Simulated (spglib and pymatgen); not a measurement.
Space group Ibam (No. 72); a = 9.929 Å, b = 11.754 Å, c = 5.821 Å, α = β = γ = 90.00°

| atom | site | symmetry | x | y | z |
|---|---|---|---|---|---|
| Nd | 8j | ..m | 0.2325 | 0.1309 | 0.0000 |
| Si | 8g | .2. | 0.0000 | 0.2764 | 0.2500 |
| Si | 8j | ..m | 0.1535 | 0.3934 | 0.0000 |
| Si | 4a | 222 | 0.0000 | 0.0000 | 0.2500 |
| Rh | 8j | ..m | 0.1087 | 0.1390 | 0.5000 |
| Rh | 4b | 222 | 0.0000 | 0.5000 | 0.2500 |

### Question
Which lines does a powder of this crystal give with Cu Kα radiation (λ = 1.54184 Å)?

### Answer
Simulated powder pattern, Cu Kα, λ = 1.54184 Å (kinematic, ideal powder, no thermal factors, no anomalous dispersion; the 30 strongest lines at most, above 1 %, up to 2θ = 90°):

| 2θ (°) | I/Imax (%) | hkl |
|---|---|---|
| 23.30 | 13 | (121) |
| 23.46 | 4.9 | (220) |
| 24.42 | 23 | (130) |
| 24.76 | 7.0 | (211) |
| 28.01 | 11 | (310) |
| 30.42 | 20 | (040) |
| 30.72 | 21 | (002) |
| 32.96 | 19 | (112) |
| 34.71 | 100 | (321) |
| 35.50 | 42 | (240)+(330) |
| 35.76 | 42 | (202) |
| 40.23 | 9.4 | (411) |
| 43.78 | 59 | (042) |
| 46.01 | 4.7 | (431) |
| 47.64 | 7.3 | (332)+(242) |
| 51.02 | 19 | (521) |
| 56.86 | 20 | (361) |
| 57.22 | 23 | (323) |
| 58.05 | 4.7 | (442) |
| 58.51 | 5.8 | (611) |
| 63.30 | 7.2 | (080) |
| 63.97 | 10 | (004) |
| 64.64 | 7.9 | (640) |
| 64.81 | 8.4 | (602) |
| 69.28 | 6.4 | (561) |
| 69.60 | 7.3 | (523) |
| 71.59 | 4.8 | (651) |
| 74.57 | 9.0 | (363) |
| 74.88 | 7.3 | (282) |
| 75.35 | 9.0 | (244)+(334) |

Coordinates from mp-1209907 of the Materials Project (computed, not measured). Analysis: spglib and pymatgen, 0.01 Å.
